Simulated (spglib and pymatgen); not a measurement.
Space group I4/mmm (No. 139); a = 4.077 Å, b = 4.077 Å, c = 40.954 Å, α = 90.00°, β = 90.00°, γ = 90.00°

```json
[
 {"atom": "La", "site": "4e", "symmetry": "4mm", "x": "0.0000", "y": "0.0000", "z": "0.3656"},
 {"atom": "La", "site": "4e", "symmetry": "4mm", "x": "0.0000", "y": "0.0000", "z": "0.1943"},
 {"atom": "La", "site": "2a", "symmetry": "4/mmm", "x": "0.0000", "y": "0.0000", "z": "0.0000"},
 {"atom": "Cu", "site": "8g", "symmetry": "2mm.", "x": "0.0000", "y": "0.5000", "z": "0.0621"},
 {"atom": "P", "site": "4e", "symmetry": "4mm", "x": "0.0000", "y": "0.0000", "z": "0.4726"},
 {"atom": "P", "site": "4e", "symmetry": "4mm", "x": "0.0000", "y": "0.0000", "z": "0.0906"},
 {"atom": "Cl", "site": "4e", "symmetry": "4mm", "x": "0.0000", "y": "0.0000", "z": "0.2721"},
 {"atom": "O", "site": "8g", "symmetry": "2mm.", "x": "0.0000", "y": "0.5000", "z": "0.1642"}
]
```

Question: Generate every atomic position in the conventional cell.

Answer: 38 atoms, in fractional coordinates:

```
atom       x       y       z
----  ------  ------  ------
La    0.0000  0.0000  0.3656
La    0.0000  0.0000  0.6344
La    0.5000  0.5000  0.1344
La    0.5000  0.5000  0.8656
La    0.0000  0.0000  0.1943
La    0.0000  0.0000  0.8057
La    0.5000  0.5000  0.3057
La    0.5000  0.5000  0.6943
La    0.0000  0.0000  0.0000
La    0.5000  0.5000  0.5000
Cu    0.0000  0.5000  0.0621
Cu    0.0000  0.5000  0.4379
Cu    0.0000  0.5000  0.5621
Cu    0.0000  0.5000  0.9379
Cu    0.5000  0.0000  0.0621
Cu    0.5000  0.0000  0.4379
Cu    0.5000  0.0000  0.5621
Cu    0.5000  0.0000  0.9379
P     0.0000  0.0000  0.4726
P     0.0000  0.0000  0.5274
P     0.5000  0.5000  0.0274
P     0.5000  0.5000  0.9726
P     0.0000  0.0000  0.0906
P     0.0000  0.0000  0.9094
P     0.5000  0.5000  0.4094
P     0.5000  0.5000  0.5906
Cl    0.0000  0.0000  0.2721
Cl    0.0000  0.0000  0.7279
Cl    0.5000  0.5000  0.2279
Cl    0.5000  0.5000  0.7721
O     0.0000  0.5000  0.1642
O     0.0000  0.5000  0.3358
O     0.0000  0.5000  0.6642
O     0.0000  0.5000  0.8358
O     0.5000  0.0000  0.1642
O     0.5000  0.0000  0.3358
O     0.5000  0.0000  0.6642
O     0.5000  0.0000  0.8358
```

Structure: Materials Project mp-1105348, relaxed with DFT. Analysis: spglib and pymatgen, 0.01 Å.
